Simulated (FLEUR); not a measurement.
Worked example: self-consistent single point of InPd (Pm-3m, 2 atoms in the cell) in FLEUR.

Method of the run: PBE, all-electron FLAPW (FLEUR), scalar-relativistic valence with spin-orbit coupling in second variation in FLEUR.

```
CELL_PARAMETERS angstrom
      3.33110     0.00000     0.00000
      0.00000     3.33110     0.00000
      0.00000     0.00000     3.33110
ATOMIC_POSITIONS crystal
  In 0.00000 0.00000 0.00000
  Pd 0.50000 0.50000 0.50000
```

Reference input (self-consistent single point, DFT, PBE, all-electron FLAPW (FLEUR), scalar-relativistic valence): Kmax = 4 1/bohr; GmaxXC = 20 1/bohr; xcFunctional = pbe; jspins = 1; l_soc = F; mode = gauss; fermiSmearingEnergy = 0.00999582 Htr; mesh (inpgen div1-3) = 10 10 10; inpgen gamma flag = true; Gmax = 20 1/bohr; numbands = 0; maxIterBroyd = 99. This run's input differs from it in these lines:

```diff
@@ -15,2 +15,3 @@
 &kpt div1=10 div2=10 div3=10 gamma=t /
+&soc 0.0 0.0 /
 &end /
@@ -28,5 +29,5 @@
       <magnetism jspins="1"/>
-      <soc l_soc="F" theta="0.0" phi="0.0" spav="F"/>
+      <soc l_soc="T" theta="0.0" phi="0.0" spav="F"/>
       <expertModes spex="0" secvar="F"/>
-      <geometryOptimization l_f="T" forcealpha="1.0" forcemix="BFGS" epsdisp="0.00001" epsforce="0.00001"/>
+      <geometryOptimization l_f="F" forcealpha="1.0" forcemix="BFGS" epsdisp="0.00001" epsforce="0.00001"/>
       <ldaU l_linMix="F" mixParam="0.05" spinf="1.0"/>
```

Output, abridged:

```
 Iteration:     1   Distance:       6.65458594 me/bohr^3
 Iteration:     2   Distance:       6.03511873 me/bohr^3
 Iteration:     3   Distance:       3.01984263 me/bohr^3
 Iteration:     4   Distance:       1.41587990 me/bohr^3
 Iteration:     5   Distance:       0.94642968 me/bohr^3
   [... 6 lines left out ...]
 Iteration:    12   Distance:       0.00014654 me/bohr^3
 Iteration:    13   Distance:       0.00017141 me/bohr^3
 Iteration:    14   Distance:       0.00001114 me/bohr^3
 Iteration:    15   Distance:       0.00000873 me/bohr^3
 Run finished successfully
 Stop message:
   all done

[file out, last iteration]
             iter=     15
[...]
          total density-effective poten   -1.7999921643E+04
          total charge density-energy d   -3.0429969748E+02
 Updated energy parameters for spin:           1
[...]
 fermi energy and band-weighting factors:
   [... 12 lines left out ...]

[...]
FERMIE:
          first approx. to ef    (T=0)  :   0.369847 htr   (energy of the highest occ. eigenvalue)
          number of occ. states  (T=0)  :       6328
          first approx. to seigv (T=0)  : -69.431203 htr
          sum of weights of occ. states :  39.000000
          sum of semicore charge        :   0.000000 e
          fermi energy=   0.36858 har   work function= -10.02965 ev
          number of valence electrons=  78.00000
   [... lines left out ...]
   [... 5 lines left out ...]
     k-point=   21
   [... 5 lines left out ...]
     k-point=   22
   [... 5 lines left out ...]
     k-point=   23
   [... 5 lines left out ...]
     k-point=   24
   [... 5 lines left out ...]
     k-point=   25
   [... 5 lines left out ...]
     k-point=   26
   [... 5 lines left out ...]
     k-point=   27
   [... 5 lines left out ...]
     k-point=   28
   [... 5 lines left out ...]
     k-point=   29
```

The run converged in 15 iterations. 

The starting cell comes from a database of computed structures (which also holds hypothetical and non-ambient phases and stackings), without a prior relaxation at this level. Its lattice was rescaled by a random factor within 2.5 % of one. Values depend on the basis (sphere radii, cutoffs, local orbitals), which need not be converged.

Cost on one core of a shared machine: roughly 4 min.
